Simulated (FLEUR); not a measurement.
# 1 ML Cr on W(001), 3 substrate layers: anisotropy by force theorems

Wanted: anisotropy for 1 ML Cr on W(001), 3 substrate layers, with the cost of each step.

Calculated with FLEUR MaX-R8.1; PBE; all-electron FLAPW film, Dirac cores, scalar-relativistic bands.

This is a report of a sequence of runs, with most program output left out.

### 1. Starting point

The cell holds 4 atoms: 3 W and 1 Cr. Cell: a = 3.165 Å, b = 3.165 Å, c = 18.694 Å, α = 90.0°, β = 90.0°, γ = 90.0°. Vacuum lies along c.

It is built of layers of W (space group 229) and Cr (space group 229).

### 2. Reference state

The force theorems are single passes in this state's potential, so it has to be converged first.

No symmetry is used, so that later steps may turn the spins freely; k and −k are joined. FLEUR takes the sheet as a true film: the images along c are dropped, heights are typed in bohr, and the vacuum on both sides is semi-infinite. inpgen writes inp.xml from crystal.txt; cutoffs, mixing, functional, smearing and local orbitals are then set in the file. The k list scf (kpts.xml, not shown) is a Γ-centred 10×10×1 mesh; where the ranks do not divide the number of points, some are split in two of half the weight.

File inp.xml:

```
<?xml version="1.0" encoding="UTF-8" standalone="no"?>
<fleurInput fleurInputVersion="0.39">
   <comment>
      CrW3
   </comment>
   <calculationSetup>
      <cutoffs Kmax="3.6" Gmax="10.8" GmaxXC="10.8" numbands="0"/>
      <scfLoop itmax="140" minDistance="0.00002" maxIterBroyd="15" imix="Anderson" alpha="0.03" precondParam="0.0" spinf="2.0" sdNocoIR="T"/>
      <coreElectrons ctail="F" frcor="F" kcrel="0" coretail_lmax="0"/>
      <xcFunctional name="pbe" relativisticCorrections="F"/>
      <magnetism jspins="2" l_noco="F" l_ss="F">
         <qss>0.0 0.0 0.0</qss>
         <mtNocoParams l_mperp="F" l_mtNocoPot="F" l_relaxSQA="F" mag_mixing_scheme="0" mix_RelaxWeightOffD="1.0" l_constrained="F" mix_constr="1.0"/>
         <sourceFreeMag l_sourceFree="F" l_scaleMag="F" mag_scale="1.0"/>
      </magnetism>
      <soc l_soc="F" theta="0.0" phi="0.0" spav="F"/>
      <expertModes spex="0" secvar="F"/>
      <geometryOptimization l_f="F" forcealpha="1.0" forcemix="BFGS" epsdisp="0.00001" epsforce="0.00001"/>
      <ldaU l_linMix="F" mixParam="0.05" spinf="1.0"/>
   </calculationSetup>
   <cell>
      <bzIntegration valenceElectrons="56.0" mode="hist" fermiSmearingEnergy="0.00183747">
         <kPointListSelection listName="scf"/>
         <xi:include xmlns:xi="http://www.w3.org/2001/XInclude" href="kpts.xml"> </xi:include>
      </bzIntegration>
      <xi:include xmlns:xi="http://www.w3.org/2001/XInclude" href="sym.xml"> </xi:include>
      <filmLattice scale="1.0" dVac="14.06" dTilda="16.56">
         <bravaisMatrixFilm>
            <row-1>    5.9803973692603734     0.0000000000000000</row-1>
            <row-2>    0.0000000000000000     5.9803973692603734</row-2>
         </bravaisMatrixFilm>
         <vacuumEnergyParameters vacuum="1" spinUp="-.25" spinDown="-.25"/>
         <vacuumEnergyParameters vacuum="2" spinUp="-.25" spinDown="-.25"/>
      </filmLattice>
   </cell>
   <atomSpecies>
      <species name="Tungsten (W)" element="W" atomicNumber="74">
         <mtSphere radius="2.35" gridPoints="777" logIncrement="0.017"/>
         <atomicCutoffs lmax="8" lnonsphr="6"/>
         <electronConfig flipSpins="F">
            <coreConfig>(1s1/2) (2s1/2) (2p1/2) (2p3/2) (3s1/2) (3p1/2) (3p3/2) (4s1/2) (3d3/2) (3d5/2) (4p1/2) (4p3/2) (4d3/2) (4d5/2) (4f5/2) (4f7/2)</coreConfig>
            <valenceConfig>(5s1/2) (5p1/2) (5p3/2) (6s1/2) (5d3/2) (5d5/2)</valenceConfig>
            <stateOccupation state="(5d3/2)" spinUp="0.800000" spinDown="0.800000"/>
            <stateOccupation state="(5d5/2)" spinUp="1.200000" spinDown="1.200000"/>
         </electronConfig>
         <energyParameters s="6" p="6" d="5" f="5"/>
         <lo type="SCLO" l="0" n="5" eDeriv="0"/>
         <lo type="SCLO" l="1" n="5" eDeriv="0"/>
      </species>
      <species name="Chromium (2.500" element="Cr" atomicNumber="24">
         <mtSphere radius="2.35" gridPoints="777" logIncrement="0.016"/>
         <atomicCutoffs lmax="8" lnonsphr="6"/>
         <electronConfig flipSpins="F">
            <coreConfig>(1s1/2) (2s1/2) (2p1/2) (2p3/2)</coreConfig>
            <valenceConfig>(3s1/2) (3p1/2) (3p3/2) (4s1/2) (3d3/2) (3d5/2)</valenceConfig>
            <stateOccupation state="(4s1/2)" spinUp="0.5" spinDown="0.5"/>
            <stateOccupation state="(3d3/2)" spinUp="1.0" spinDown="1.0"/>
            <stateOccupation state="(3d5/2)" spinUp="2.75" spinDown="0.25"/>
         </electronConfig>
         <energyParameters s="4" p="4" d="3" f="4"/>
         <lo type="SCLO" l="0" n="3" eDeriv="0"/>
         <lo type="SCLO" l="1" n="3" eDeriv="0"/>
      </species>
   </atomSpecies>
   <atomGroups>
      <atomGroup species="Tungsten (W)">
         <filmPos label="                   1">.0000000000 .0000000000 -4.2783482628</filmPos>
         <force calculate="T" relaxXYZ="TTT"/>
         <nocoParams  alpha="0.0" beta="0.0"/>
      </atomGroup>
      <atomGroup species="Tungsten (W)">
         <filmPos label="                   2">1.000/2.000 1.000/2.000 -1.2881198575</filmPos>
         <force calculate="T" relaxXYZ="TTT"/>
         <nocoParams  alpha="0.0" beta="0.0"/>
      </atomGroup>
      <atomGroup species="Tungsten (W)">
         <filmPos label="                   3">.0000000000 .0000000000 1.7020732216</filmPos>
         <force calculate="T" relaxXYZ="TTT"/>
         <nocoParams  alpha="0.0" beta="0.0"/>
      </atomGroup>
      <atomGroup species="Chromium (2.500">
         <filmPos label="                   4">1.000/2.000 1.000/2.000 4.2783482628</filmPos>
         <force calculate="T" relaxXYZ="TTT"/>
         <nocoParams  alpha="0.0" beta="0.0"/>
      </atomGroup>
   </atomGroups>
   <output dos="F" band="F" slice="F">
      <bandDOS minEnergy="-.5*Htr" maxEnergy="0.5*Htr" sigma="0.015" storeEVData="T"/>
      <plotting iplot="0" polar="F">
         <plot TwoD="T" vec1="  1.0  0.0  0.0" vec2="  0.0  1.0  0.0" vec3="  0.0  0.0  1.0" zero="  0.0  0.0 -0.5" file="plot"/>
      </plotting>
      <moessbauerParams electricFieldGradient="F" isomerShift="F" coreHyperfine="F" valenceHyperfine="F"/>
   </output>
</fleurInput>
```

File crystal.txt:

```
CrW3
&input film=T cartesian=F /
3.16469000000  0.00000000000  0.00000000000
0.00000000000  3.16469000000  0.00000000000
0.00000000000  0.00000000000  1.00000000000
1.8897261246
1.0 1.0 1.0

4
74 0.00000000000  0.00000000000  -4.27834826283
74 0.50000000000  0.50000000000  -1.28811985750
74 0.00000000000  0.00000000000  1.70207322155
24 0.50000000000  0.50000000000  4.27834826283 : 2.500

&kpt div1=10 div2=10 div3=1 gamma=T /
```

Launch:

```sh
OMP_NUM_THREADS=1 inpgen -f crystal.txt -nosym -noco > inpgen.log  # inp.xml is then edited as shown
OMP_NUM_THREADS=1 mpirun -n 4 fleur_MPI > fleur.log
```

Elapsed: 8.4 min, on 4 MPI ranks of Arm Neoverse V1, shared host; peak memory 1.1 GiB.

Spin moment in the muffin-tin sphere by atom:

| atom | spin moment in the muffin-tin sphere (μB) |
| --- | --- |
| W1 | -0.26 |
| W2 | 0.12 |
| W3 | -0.41 |
| Cr4 | 2.42 |

This step gave:

| Property | Result |
| --- | --- |
| free energy | -1348300.8797 eV |
| program's band gap on this mesh (in a metal only a level spacing) | 0 eV |
| magnetization | 1.832 μB |
| final state | ferromagnetic, with opposed induced moments |

After 70 cycles the largest moment stands at 2.42 μB.

### 3. Energy against the direction of the moments, rung 1

Anisotropy is a small difference, so it is taken from sums over occupied states at a frozen potential, where most errors cancel.

One pass with spin–orbit coupling for each direction, from the saved density. The k list mae (kpts.xml, not shown) is a Γ-centred 16×16×1 mesh.

inp.xml, as its differences from that of step 2:

```diff
@@ -6,4 +6,4 @@
    <calculationSetup>
-      <cutoffs Kmax="3.6" Gmax="10.8" GmaxXC="10.8" numbands="0"/>
-      <scfLoop itmax="140" minDistance="0.00002" maxIterBroyd="15" imix="Anderson" alpha="0.03" precondParam="0.0" spinf="2.0" sdNocoIR="T"/>
+      <cutoffs Kmax="3.6" Gmax="10.8" GmaxXC="10.8" numbands="136"/>
+      <scfLoop itmax="1" minDistance="0.00002" maxIterBroyd="15" imix="Anderson" alpha="0.03" precondParam="0.0" spinf="2.0" sdNocoIR="T"/>
       <coreElectrons ctail="F" frcor="F" kcrel="0" coretail_lmax="0"/>
@@ -15,3 +15,3 @@
       </magnetism>
-      <soc l_soc="F" theta="0.0" phi="0.0" spav="F"/>
+      <soc l_soc="T" theta="0.0" phi="0.0" spav="F"/>
       <expertModes spex="0" secvar="F"/>
@@ -22,3 +22,3 @@
       <bzIntegration valenceElectrons="56.0" mode="hist" fermiSmearingEnergy="0.00183747">
-         <kPointListSelection listName="scf"/>
+         <kPointListSelection listName="mae"/>
          <xi:include xmlns:xi="http://www.w3.org/2001/XInclude" href="kpts.xml"> </xi:include>
@@ -93,2 +93,5 @@
    </output>
+   <forceTheorem>
+      <MAE theta="0.0 1.5707963 1.5707963 0.7853982" phi="0.0 0.0 1.5707963 0.0"/>
+   </forceTheorem>
 </fleurInput>
```

Launch:

```sh
OMP_NUM_THREADS=1 mpirun -n 4 fleur_MPI -warn_only > fleur.log
```

The job ended after 3 min (4 MPI ranks; peak memory 1.6 GiB).

Anisotropy energies, by row:

| axis | x | y | z | band energy less the first axis' (meV a cell) |
| --- | --- | --- | --- | --- |
| z | 0 | 0 | 1 | 0 |
| x | 1 | 0 | 0 | 2.501 |
| y | 0 | 1 | 0 | 2.501 |
| 45 degrees from z toward x | 0.7071 | 0 | 0.7071 | 1.524 |

Shape anisotropy is not in these numbers.

### 4. Energy against the direction of the moments, rung 2

A second rung shows how far the first can be trusted.

The k list mae (kpts.xml, not shown) is a Γ-centred 27×27×1 mesh.

inp.xml is that of step 3.

Wall time 8.8 min (4 MPI ranks); peak memory 3.6 GiB.

Anisotropy energies, by row:

| axis | x | y | z | band energy less the first axis' (meV a cell) |
| --- | --- | --- | --- | --- |
| z | 0 | 0 | 1 | 0 |
| x | 1 | 0 | 0 | 2.46 |
| y | 0 | 1 | 0 | 2.46 |
| 45 degrees from z toward x | 0.7071 | 0 | 0.7071 | 1.438 |

### 5. Spin–orbit coupling, moments along z

Spin–orbit coupling ties the spins to the lattice and lets orbital moments form.

A new self-consistent run of the start ferro +, with the moments along z. The k list default-1 (kpts.xml, not shown) is a Γ-centred 27×27×1 mesh.

inp.xml, as its differences from that of step 2:

```diff
@@ -6,12 +6,8 @@
    <calculationSetup>
-      <cutoffs Kmax="3.6" Gmax="10.8" GmaxXC="10.8" numbands="0"/>
+      <cutoffs Kmax="3.6" Gmax="10.8" GmaxXC="10.8" numbands="136"/>
       <scfLoop itmax="140" minDistance="0.00002" maxIterBroyd="15" imix="Anderson" alpha="0.03" precondParam="0.0" spinf="2.0" sdNocoIR="T"/>
-      <coreElectrons ctail="F" frcor="F" kcrel="0" coretail_lmax="0"/>
+      <coreElectrons ctail="T" frcor="F" kcrel="0" coretail_lmax="0"/>
       <xcFunctional name="pbe" relativisticCorrections="F"/>
-      <magnetism jspins="2" l_noco="F" l_ss="F">
-         <qss>0.0 0.0 0.0</qss>
-         <mtNocoParams l_mperp="F" l_mtNocoPot="F" l_relaxSQA="F" mag_mixing_scheme="0" mix_RelaxWeightOffD="1.0" l_constrained="F" mix_constr="1.0"/>
-         <sourceFreeMag l_sourceFree="F" l_scaleMag="F" mag_scale="1.0"/>
-      </magnetism>
-      <soc l_soc="F" theta="0.0" phi="0.0" spav="F"/>
+      <magnetism jspins="2"/>
+      <soc l_soc="T" theta="0.0" phi="0.0" spav="F"/>
       <expertModes spex="0" secvar="F"/>
@@ -22,3 +18,3 @@
       <bzIntegration valenceElectrons="56.0" mode="hist" fermiSmearingEnergy="0.00183747">
-         <kPointListSelection listName="scf"/>
+         <kPointListSelection listName="default-1"/>
          <xi:include xmlns:xi="http://www.w3.org/2001/XInclude" href="kpts.xml"> </xi:include>
@@ -68,3 +64,2 @@
          <force calculate="T" relaxXYZ="TTT"/>
-         <nocoParams  alpha="0.0" beta="0.0"/>
       </atomGroup>
@@ -73,3 +68,2 @@
          <force calculate="T" relaxXYZ="TTT"/>
-         <nocoParams  alpha="0.0" beta="0.0"/>
       </atomGroup>
@@ -78,3 +72,2 @@
          <force calculate="T" relaxXYZ="TTT"/>
-         <nocoParams  alpha="0.0" beta="0.0"/>
       </atomGroup>
@@ -83,3 +76,2 @@
          <force calculate="T" relaxXYZ="TTT"/>
-         <nocoParams  alpha="0.0" beta="0.0"/>
       </atomGroup>
```

crystal.txt, as its differences from that of step 2:

```diff
@@ -14,2 +14,3 @@
 
-&kpt div1=10 div2=10 div3=1 gamma=T /
+&soc 0.0000000 0.0000000 /
+&kpt div1=27 div2=27 div3=1 gamma=T /
```

Launch:

```sh
OMP_NUM_THREADS=1 inpgen -f crystal.txt > inpgen.log  # inp.xml is then edited as shown
OMP_NUM_THREADS=1 mpirun -n 4 fleur_MPI > fleur.log
```

Run time: 35 min. Hardware: 4 MPI ranks; peak memory 1.2 GiB.

Spin moment in the muffin-tin sphere by atom:

| atom | spin moment in the muffin-tin sphere (μB) |
| --- | --- |
| W1 | -0.15 |
| W2 | 0.09 |
| W3 | -0.41 |
| Cr4 | 2.45 |

Numbers from this step:

```
free energy                                                       : -1348303.2842 eV
program's band gap on this mesh (in a metal only a level spacing) : 0 eV
magnetization                                                     : 1.997 μB
final state                                                       : ferromagnetic, with opposed induced moments
orbital moment along the spin                                     : -0.02213 μB
```

Orbital moment in the sphere, along the spin axis by atom:

| atom | orbital moment in the sphere, along the spin axis (μB) |
| --- | --- |
| W1 | 0.0317 |
| W2 | 0.0041 |
| W3 | 0.0174 |
| Cr4 | -0.0221 |

### 6. Summary of results

| Quantity | Value |
| --- | --- |
| reference state | ferromagnetic, with opposed induced moments |
| largest sphere moment | 2.42 μB |
| easy direction of those tried | z |
| energy along x less z, force theorem | 2.46 meV a primitive cell |
| orbital moment on the atom of largest spin, along its spin (spin–orbit run) | -0.0221 μB |

By the force theorem the moments prefer z; shape anisotropy is not in it, and in a film it favours the plane. The difference for the second direction goes from 2.5 meV (mesh 16×16×1, 136 states, 12 min of CPU time) to 2.5 meV (mesh 27×27×1, 136 states, 35 min). On the atom of largest spin the orbital moment is almost quenched. The state was typed, and no other order was converged beside it, so it need not be the ground state. Core electrons leak out of the spheres (0.034 e), which costs some accuracy. A substrate of 3 unrelaxed layers is a model; thickness and relaxation can move these numbers.

[Logs and program files are shortened in this print: banners, set-up blocks, solver, clock and traceback lines can be left out without a mark of their own.]

[Logs are printed without paths, hosts, clocks, repeated set-up lines and the standing remarks that a program may print on its own settings, such as how far it seeks lower states.]

[Hosts, paths, dates, database ids (printed as entryN), source tags and the programs' standing remarks are cut or masked in the printed files.]

[Where a cell is said to come from a database of computed structures, the database is the Materials Project.]
